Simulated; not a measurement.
Input file for the program: U-CCSD(T)/cc-pV(D+d)Z on AlF (SMILES [F][Al]), 2S+1 = 3, a spin state set in the input, which need not be the lowest. Files ending in .json are basis or fitting sets from the Basis Set Exchange.

Input for the program:
```yaml
crystal:
  periodic: [false, false, false]
  atoms:
    - {symbol: F, position_ang: [-0.00000000, -0.00000000, -0.98439667]}
    - {symbol: Al, position_ang: [0.00000000, 0.00000000, 0.68150539]}
basis:
  gaussian:
    orbitals: cc-pV_D+d_Z.json
magnetization: {spin_polarized: true, initial_magnetization: 2}
correlation: {method: ccsd_t, electrons: outside_noble_gas}
scf: {omitted_lower_state_checks: [cluster_reference]}
```

Problem. Give the final energy of this run.

Solution. -341.5585 hartree (reference determinant -341.3380, T1 diagnostic 0.019).
